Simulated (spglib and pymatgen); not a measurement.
# NbRu structure problem

```yaml
crystal:
  lattice:
    - [3.18649, 0.00000, 0.00000]
    - [0.00000, 3.18649, 0.00000]
    - [0.00000, 0.00000, 3.18649]
  atoms:
    - { symbol: Nb, position: [0.00000, 0.00000, 0.00000] }
    - { symbol: Ru, position: [0.50000, 0.50000, 0.50000] }
```

Task: Give the reciprocal lattice vectors (with 2π) and the volume of the Brillouin zone.

Result: rows in 1/Å:
```
1.9718  0.0000  0.0000
0.0000  1.9718  0.0000
0.0000  0.0000  1.9718
```

Zone volume 7.667 Å⁻³.

Task: How many irreducible k-points remain of a Γ-centred 14×14×14 mesh, with time reversal?

Result: 120 of 2744.

Task: Give a standard band path and its points in this reciprocal basis.

Result: Several could match; the one computed here: the path of Hinuma et al. (seekpath, lattice type cP2): Γ–X, X–M, M–Γ, Γ–R, R–X, R–M.

| point | k1 | k2 | k3 |
|---|---|---|---|
| Γ | 0.0000 | 0.0000 | 0.0000 |
| X | 0.0000 | 0.5000 | 0.0000 |
| M | 0.5000 | 0.5000 | 0.0000 |
| R | 0.5000 | 0.5000 | 0.5000 |

The structure is the DFT-relaxed one (GGA, GGA+U or r2SCAN) of Materials Project entry mp-11516. Analysis: spglib and pymatgen, 0.01 Å.
